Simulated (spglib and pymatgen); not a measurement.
This cell was written in a non-standard basis with a shifted origin.

```
CELL_PARAMETERS angstrom
      2.98127     5.91204   -10.70710
      5.54881     6.16697     3.96298
      7.60251     3.38226    -3.91001
ATOMIC_POSITIONS crystal
  Fe 0.14346 0.83129 0.47905
  Fe 0.44672 0.43783 0.47905
  O  0.88849 0.13436 0.65325
  O  0.06269 0.49556 0.11785
  O  0.70169 0.13476 0.30485
  O  0.01509 0.73716 0.23475
  O  0.81939 0.93886 0.07215
  O  0.04199 0.89816 0.37325
  O  0.77079 0.33026 0.88595
  O  0.33979 0.47146 0.37645
  O  0.58729 0.36886 0.23155
  O  0.54819 0.37096 0.58485
  O  0.70149 0.30856 0.66605
  O  0.57509 0.53196 0.72335
  O  0.52749 0.77356 0.84025
  O  0.17769 0.49286 0.31645
  O  0.93619 0.52256 0.85465
  O  0.23719 0.12136 0.82915
  O  0.00289 0.90026 0.72655
  O  0.25039 0.79766 0.58165
  O  0.35299 0.14776 0.12895
  O  0.31179 0.79236 0.20925
  O  0.27839 0.47676 0.74885
  O  0.41249 0.77626 0.64165
  O  0.65399 0.74656 0.10345
  O  0.88869 0.96056 0.29205
  P  0.83569 0.92056 0.89895
  P  0.33459 0.63346 0.19415
  P  0.04969 0.92866 0.18385
  P  0.54049 0.34046 0.77425
  P  0.25559 0.63566 0.76395
  P  0.75449 0.34856 0.05915
  Sn 0.64576 0.83589 0.47905
  Sn 0.94442 0.43323 0.47905
  Sr 0.79509 0.13456 0.47905
  Sr 0.29509 0.13456 0.47905
```

### Question
What is the symmetry of this crystal? Give space group, standard cell and sites.

### Answer
Trigonal, point group -3, Pearson symbol hR36; the primitive cell holds 36 atoms. Sites, in one of the equivalent choices of origin:

Space group R-3, hexagonal axes (No. 148); a = 8.5998 Å, b = 8.5998 Å, c = 23.2135 Å, α = 90.00°, β = 90.00°, γ = 120.00°

| atom | site | symmetry | x | y | z |
|---|---|---|---|---|---|
| Sr | 3a | -3. | 0.0000 | 0.0000 | 0.0000 |
| Sr | 3b | -3. | 0.0000 | 0.0000 | 0.5000 |
| Fe | 6c | 3. | 0.0000 | 0.0000 | 0.1516 |
| Sn | 6c | 3. | 0.0000 | 0.0000 | 0.3507 |
| P | 18f | 1 | 0.2918 | 0.0034 | 0.2488 |
| O | 18f | 1 | 0.1827 | 0.1785 | 0.4109 |
| O | 18f | 1 | 0.1992 | 0.1509 | 0.0930 |
| O | 18f | 1 | 0.2171 | 0.0272 | 0.3072 |
| O | 18f | 1 | 0.0547 | 0.2151 | 0.1984 |

Structure: Materials Project mp-704950, relaxed with DFT. By spglib and pymatgen, symprec 0.01 Å.
